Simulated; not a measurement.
# Scanning a strain in random rock-salt alloy of TiN and WN

The script changes a strain step by step and solves each geometry.

Calculated with an electronic-structure code; Kohn-Sham DFT, PBE, PAW set soft_1, plane waves.

### Step 1. Set-up

The cell holds 64 atoms: 24 W, 32 N and 8 Ti. Cell: a = 8.316 Å, b = 8.316 Å, c = 8.316 Å, α = 90.0°, β = 90.0°, γ = 90.0°. Rock-salt TiN, 2 x 2 x 2 conventional cells, 24 of 32 Ti sites given to W at random (x = 0.750), lattice by Vegard's rule (a = 4.158 A); displaced by a Gaussian of 0.02 A.

### Step 2. The script

ASE makes the structure inside the script; the seeds are typed, so the same atoms come back each time. The 2×2×2 mesh is chosen so that along the periodic directions points times cell width come to 16.6 Å or more. A smearing of 0.05 eV is typed, narrow for a metal. The PAW files are read from a folder beside the script (unnamed code's set soft_1), and the density starts from superposed atoms. The atoms are relaxed first, so that the scan starts at or near a minimum at this cell. Small strains of both signs give the curvature.

Contents of scan.py:

```python
import time
import warnings
import numpy as np
from ase.build import bulk
import dft as az

warnings.simplefilter("ignore", az.DeckWarning)
u = bulk('TiN', 'rocksalt', a=4.158, cubic=True)
atoms = u.repeat([2, 2, 2])
rng = np.random.default_rng(132)
sites = rng.permutation([a.index for a in atoms if a.symbol == 'Ti'])
new = ['W'] * 24
for k, e in zip(sites, new): atoms[k].symbol = e
atoms.rattle(0.02, seed=132)
atoms.wrap()
print(atoms.get_chemical_formula(), "-", len(atoms), "atoms; cell", atoms.cell.cellpar().round(3))

def setup(atoms):
    return (
        az.Crystal.from_ase(atoms)
        .calculation()
        .functional("pbe")
        .pseudopotentials("paw", paw={"folder": "./paw"}, xc_functional="pbe")
        .basis(420)
        .kpoints(2, 2, 2)
        .occupations("fermi_dirac", width=0.05)
    )

def gap_of(report):
    e = np.concatenate(report["eigenvalues_ev"]); f = np.concatenate(report["occupations"])
    f = f / f.max()  # a half-filled level counts on both sides, so the gap is then zero
    return e[f > 0.3].max(), e[f < 0.7].min()

def relaxed(atoms):
    steps = []
    calc = setup(atoms).relax(force_tolerance=0.03, max_steps=67).forces()
    keep = lambda event: steps.append(event["data"]) if event["event"] == "relax_step" and event["data"].get("accepted", True) else None
    try:
        az.Session.from_yaml(calc.to_yaml()).plan(threads=4).execute(on_event=keep)
    except az.NonConvergedError as error:
        print("relaxation stopped at the step limit:", str(error).split(". ")[0])
    final = atoms.copy()
    final.set_cell(steps[-1].get("cell_ang", atoms.cell))
    final.positions = steps[-1]["positions_ang"]
    print(f"{len(steps)} steps, energy change {steps[-1]['lagrangian_ev'] - steps[0]['lagrangian_ev']:+.3f} eV, largest force component {steps[-1]['allowed_force_max_ev_ang']:.3f} eV/A", flush=True)
    return final

start = time.time()
start_cell = relaxed(atoms)
start_cell.set_constraint()
print(f"relaxed first, in {time.time() - start:.0f} s")

rows = []
for x in [-0.03, -0.02, -0.01, 0, 0.01, 0.02, 0.03]:
    a = start_cell.copy()
    a.set_cell(a.cell[:] @ (np.eye(3) + x * np.array([[0, 0, 0], [0, 0, 0], [0, 0, 1]])), scale_atoms=True)
    try:
        r = setup(a).forces().stress().band_table().run(threads=4).report
    except az.DftError as error:
        print(x, 'failed:', str(error)[:110])
        continue
    print(x, f"F = {r['free_energy_ev']:.4f} eV after {r['n_iterations']} iterations", flush=True)
    homo, lumo = gap_of(r)
    rows.append((x, r['free_energy_ev'], np.sqrt(np.mean(np.square(r['forces_ev_ang']))), max(lumo - homo, 0), np.trace(r['stress_gpa']) / 3))
low = min(e for _, e, *_ in rows)
print("    strain  E - Emin (meV/atom)  rms force (eV/A)  gap (eV)  P (GPa)")
for x, e, f, gap, p in rows:
    print(f"{x:10.3f} {1000 * (e - low) / len(atoms):20.2f} {f:17.3f} {gap:9.3f} {p:8.2f}")
```

Launch:

```sh
> python scan.py
```

What it wrote:

```text
N32Ti8W24 - 64 atoms; cell [ 8.316  8.316  8.316 90.    90.    90.   ]
30 steps, energy change -13.232 eV, largest force component 0.027 eV/A
relaxed first, in 1195 s
-0.03 F = -281555.6627 eV after 12 iterations
-0.02 F = -281558.6794 eV after 12 iterations
-0.01 F = -281561.1849 eV after 12 iterations
0 F = -281563.2242 eV after 12 iterations
0.01 F = -281564.8431 eV after 12 iterations
0.02 F = -281566.0831 eV after 12 iterations
0.03 F = -281566.9924 eV after 12 iterations
    strain  E - Emin (meV/atom)  rms force (eV/A)  gap (eV)  P (GPa)
    -0.030               177.03             0.229     0.000    70.39
    -0.020               129.89             0.146     0.000    63.51
    -0.010                90.74             0.069     0.000    57.18
     0.000                58.88             0.007     0.000    51.37
     0.010                33.58             0.065     0.000    46.05
     0.020                14.21             0.123     0.000    41.17
     0.030                 0.00             0.175     0.000    36.70
```

It took 27 min on 4 threads of Arm Neoverse V1, shared host; peak memory 4.8 GiB.

### Step 3. Summary of results

| Item | Value |
| --- | --- |
| lowest point of the scan | a strain of +0.03 |
| energy range | 177 meV/atom |
| curvature of the energy density for a stretch along z | 1174 GPa |

What this shows: The energy falls all the way to the end of the scan at a strain of +0.03, so no minimum is bracketed; the scan spans 177 meV/atom. The curvature for a stretch along z is 1174 GPa; the ions are clamped to the strained cell, which stiffens it against the relaxed value when the start is relaxed, and any stress left in the start enters it too (here 51.4 GPa). Bands overlap or touch in every run, so the cell is a metal at this level and any non-zero gap printed is a spacing between sampled levels. A metal needs a dense mesh, and this one wasn't tested.

[Logs are printed without paths, hosts, clocks, repeated set-up lines and the standing remarks that a program may print on its own settings, such as how far it seeks lower states.]

[Hosts, paths, dates, database ids (printed as entryN), source tags and the programs' standing remarks are cut or masked in the printed files.]

[Scripts of this kind were picked in part by their result: those with far moves, changed bonds, near-zero gaps or large misses at database cells are mostly left out.]
